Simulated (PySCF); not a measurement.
Gas-phase reaction: TiO₂ + 3 Cl₂ + TiCl₂(OH)₂ → 2 TiCl₃OH + 2 ClO

Energies from PySCF, thermal terms from the rigid-rotor harmonic-oscillator model, ideal gas at 1 bar. † marks an energy on the PBE0/def2-TZVP geometry and frequencies. Open shells (unrestricted): ClO (multiplicity 2); the rest are closed-shell singlets. Spin-orbit splitting is ignored; it lowers the true energy and changes the entropy of ClO. TiCl₂(OH)₂, TiCl₃OH: computed as isolated molecules; such fragments, hydroxides, amides, oligomers or adducts are transient or little studied in the gas.

LDA/def2-TZVP† gives ΔH°(298 K) = -274 kJ.

**Question.** What do M06-2X/def2-TZVP†, PBE0/def2-SVP†, BLYP/def2-TZVP† give?

**Answer.** M06-2X/def2-TZVP†: -312 kJ; PBE0/def2-SVP†: -317 kJ; BLYP/def2-TZVP†: -269 kJ. For scale, ΔH°(298 K) is -274 kJ at this level, -286 kJ at ωB97M-V/def2-TZVP†, and runs from -339 to -269 kJ over the 14 levels computed.
